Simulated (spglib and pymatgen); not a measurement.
**NdAgAs$_{2}$: one structure**

The cell below is in an arbitrary setting: basis, origin, orientation and order of atoms are not standard.

```yaml
crystal:
  lattice:
    - [-6.41557, -11.93058, -16.99810]
    - [0.06062, 5.09926, -2.62302]
    - [-3.49741, -4.49637, -21.35957]
  atoms:
    - { symbol: Ag, position: [0.18642, 0.65897, 0.06630] }
    - { symbol: Ag, position: [0.18642, 0.15913, 0.06614] }
    - { symbol: Ag, position: [0.13844, 0.11099, 0.61428] }
    - { symbol: Ag, position: [0.13844, 0.61115, 0.61412] }
    - { symbol: As, position: [0.63932, 0.52371, 0.20156] }
    - { symbol: As, position: [0.21373, 0.93821, 0.28706] }
    - { symbol: As, position: [0.11113, 0.33561, 0.88966] }
    - { symbol: As, position: [0.63932, 0.20019, 0.02508] }
    - { symbol: As, position: [0.11113, 0.33191, 0.39336] }
    - { symbol: As, position: [0.21373, 0.93451, 0.79076] }
    - { symbol: As, position: [0.68554, 0.06993, 0.65534] }
    - { symbol: As, position: [0.68554, 0.74641, 0.47886] }
    - { symbol: Nd, position: [0.68465, 0.29226, 0.43301] }
    - { symbol: Nd, position: [0.64021, 0.74782, 0.97745] }
    - { symbol: Nd, position: [0.64021, 0.97786, 0.24741] }
    - { symbol: Nd, position: [0.68465, 0.52230, 0.70297] }
```

Task: What is the symmetry of this crystal? Give space group, standard cell and sites.

Result: Orthorhombic, point group mmm, Pearson symbol oP16; the primitive cell holds 16 atoms. Sites, in one of the equivalent choices of origin:

Space group Pnma (No. 62); a = 21.349 Å, b = 4.031 Å, c = 4.079 Å, α = 90.00°, β = 90.00°, γ = 90.00°

```
atom  site  symmetry       x       y       z
----  ----  --------  ------  ------  ------
Nd      4c       .m.  0.1150  0.2500  0.7278
Ag      4c       .m.  0.2501  0.2500  0.2260
As      4c       .m.  0.1618  0.7500  0.2269
As      4c       .m.  0.0019  0.2500  0.1987
```

The structure is the DFT-relaxed one (GGA, GGA+U or r2SCAN) of Materials Project entry mp-864793. By spglib and pymatgen, symprec 0.01 Å.
